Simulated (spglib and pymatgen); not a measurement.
Space group I4/mmm (No. 139); a = 3.383 Å, b = 3.383 Å, c = 4.117 Å, α = 90.00°, β = 90.00°, γ = 90.00°

```csv
atom,site,symmetry,x,y,z
H,4e,4mm,0.0000,0.0000,0.0901
```

Question: Expand the sites to the full conventional cell.

Answer: 4 atoms, in fractional coordinates:

| atom | x | y | z |
|---|---|---|---|
| H | 0.0000 | 0.0000 | 0.0901 |
| H | 0.0000 | 0.0000 | 0.9099 |
| H | 0.5000 | 0.5000 | 0.4099 |
| H | 0.5000 | 0.5000 | 0.5901 |

Coordinates from mp-632291 of the Materials Project (computed, not measured). Analysis: spglib and pymatgen, 0.01 Å.
